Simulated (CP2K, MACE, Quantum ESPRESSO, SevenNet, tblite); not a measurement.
# Bulk modulus two ways: P2_1/m (COD entry) LaCN2Cl, displaced supercell (120 atoms), CP2K double zeta, PBE

The cell holds 120 atoms (24 La, 24 C, 48 N and 24 Cl). Recipe: P2_1/m (COD entry) LaCN2Cl (cell 5.33, 4.03, 7.545, 90, 100.8, 90), 2 x 3 x 2 conventional cells, biaxial (x, y) strain +2 %; every coordinate displaced by a Gaussian of 0.03 Å. Then the atoms were relaxed with MACE MP-0b3 medium in the fixed cell.

Calculated with CP2K 2026.2: PBE; DZVP-MOLOPT-SR, GTH-PBE potentials, 600 Ry; k-points Γ. The cell is scaled evenly by ±3 % in volume, and MACE MP-0b3 medium relaxes the atoms at each volume before the single point.

| volume (Å³/atom) | energy less the middle row's (meV/atom) | pressure (GPa) |
| --- | --- | --- |
| 16.071 | 0.486 | 1.611 |
| 16.568 | 0.000 | -0.720 |
| 17.065 | 6.370 | -2.654 |

Task: Find the bulk modulus at the middle volume from the pressures and from the energies, and check the printed pressure against the slope of the energy (1 meV/Å³ = 0.16022 GPa).

**Working.**

The step is h = 0.4970 Å³. From pressures: B = −V dP/dV = 16.568 × (1.611 − (-2.654)) / (2 × 0.4970) = 71.1 GPa.

From energies: B = V d²E/dV² = 16.568 × (0.486 + (6.370)) / 0.4970² = 459.8 meV/Å³ = 73.7 GPa.

Slope: P = −dE/dV = −(6.370 − (0.486)) / (2 × 0.4970) = -5.92 meV/Å³ = -0.95 GPa, against -0.72 GPa printed.

The two moduli agree within 4 %.

A central difference over ±3 % overstates P by about B(1 + B′)(0.03)²/6, some 0.05 GPa for B′ = 4. The atoms follow MACE MP-0b3 medium, so this level's forces do work along the path, which enters the energies but not the printed pressures.

Limits: three points, a static cell at zero temperature, the cell shape held; the modulus is that at -0.7 GPa, not at zero pressure.

Measured cost of this study's runs, whether or not they are used above (LaCN2Cl, 120 atoms):

| program | run | level | k-mesh | basis | hardware | runs | wall time |
| --- | --- | --- | --- | --- | --- | --- | --- |
| Quantum ESPRESSO's pw.x | SCF | PBE | 1×1×1 | – | 4 MPI ranks of Arm Neoverse V2, shared host | 3 | 19 to 22 min each |

[Hosts, paths, dates, database ids (printed as entryN), source tags and the programs' standing remarks are cut or masked in the printed files.]

[This study's Quantum ESPRESSO runs used version 7.5.]
